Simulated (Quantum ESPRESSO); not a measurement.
# BeF2 (P3₁21) under strain

```xyz
9
Lattice="4.6673 0.0000 0.0000 -2.3336 4.0420 0.0000 0.0000 0.0000 5.1828" Properties=species:S:1:pos:R:3 pbc="T T T"
Be     2.1742     0.0000     1.7276
Be    -1.0871     1.8830     3.4552
Be     1.2465     2.1590     0.0000
F      1.2719     1.1208     1.1520
F      3.0607     0.5411     2.8796
F      2.6683     2.3801     4.6072
F      0.3346     1.6619     4.0308
F     -1.0617     2.9212     2.3032
F      0.7271     3.5008     0.5756
```
Geometry: a computed entry of the Materials Project; it was not checked against measured cells. It is BeF2 in P3₁21; whether this form has been observed was not checked. Stability against distortions was not tested.

Isotropic strain: all lattice vectors are scaled together, so the volume changes by about three times as much; fractional positions kept.

Method: field gradients by the PAW reconstruction of the field gradient on a scalar-relativistic PBE ground state (a modified build of Quantum ESPRESSO, JTH datasets), 22.5 Ha, k-mesh 6×6×5 through Γ. Values are those of the named site's first atom. Cores are frozen. Against all-electron runs on small test molecules, this scheme's |Vzz| missed by −6 to +4 % (−29 % in KF) on F. Be had no test against all-electron runs.

| lattice scale factor | Vzz F (a.u.) |
|---|---|
| 0.98 | 1.020 |
| 1 | 1.066 |
| 1.02 | 1.109 |
